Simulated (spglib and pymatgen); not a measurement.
# Pr₂MgSi₂: one structure

```yaml
crystal:
  lattice:
    - [7.43840, 0.00000, 0.00000]
    - [0.00000, 7.43840, 0.00000]
    - [0.00000, 0.00000, 4.41532]
  atoms:
    - { symbol: Pr, position: [0.68034, 0.18034, 0.50000] }
    - { symbol: Pr, position: [0.31966, 0.81966, 0.50000] }
    - { symbol: Pr, position: [0.81966, 0.68034, 0.50000] }
    - { symbol: Pr, position: [0.18034, 0.31966, 0.50000] }
    - { symbol: Mg, position: [0.00000, 0.00000, 0.00000] }
    - { symbol: Mg, position: [0.50000, 0.50000, 0.00000] }
    - { symbol: Si, position: [0.11377, 0.61377, 0.00000] }
    - { symbol: Si, position: [0.88623, 0.38623, 0.00000] }
    - { symbol: Si, position: [0.38623, 0.11377, 0.00000] }
    - { symbol: Si, position: [0.61377, 0.88623, 0.00000] }
```

Give it as an XYZ file.


```xyz
10
Lattice="7.4384 0.0000 0.0000 0.0000 7.4384 0.0000 0.0000 0.0000 4.4153" Properties=species:S:1:pos:R:3 pbc="T T T"
Pr     5.0606     1.3414     2.2077
Pr     2.3778     6.0970     2.2077
Pr     6.0970     5.0606     2.2077
Pr     1.3414     2.3778     2.2077
Mg     0.0000     0.0000     0.0000
Mg     3.7192     3.7192     0.0000
Si     0.8463     4.5655     0.0000
Si     6.5921     2.8729     0.0000
Si     2.8729     0.8463     0.0000
Si     4.5655     6.5921     0.0000
```

Structure: Materials Project mp-1205589, relaxed with DFT. (spglib and pymatgen; tolerance 0.01 Å.)
